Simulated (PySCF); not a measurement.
Gas-phase reaction: 5 VOF3 + 3 Cl2 ⇌ 3 VF5 + 2 VOCl3 + O3

Energies from PySCF (xtb for GFN2), thermal terms from the rigid-rotor harmonic-oscillator model, ideal gas at 1 bar. † marks an energy on the PBE0/def2-TZVP geometry and frequencies; other levels use their own. MP2 freezes the core. All species are closed-shell singlets. MP2 isn't extrapolated to the basis-set limit. Strong static correlation: O3.

MP2/def2-SVP† gives ΔH°(298 K) = 711 kJ.

**Question.** What do GFN2-xTB, BLYP/def2-TZVP†, ωB97M-V/def2-TZVP† give?

**Answer.** GFN2-xTB: -117 kJ; BLYP/def2-TZVP†: 446 kJ; ωB97M-V/def2-TZVP†: 552 kJ. For scale, ΔH°(298 K) is 711 kJ at this level, 552 kJ at ωB97M-V/def2-TZVP†, and runs from -117 to 872 kJ over the 20 levels computed.
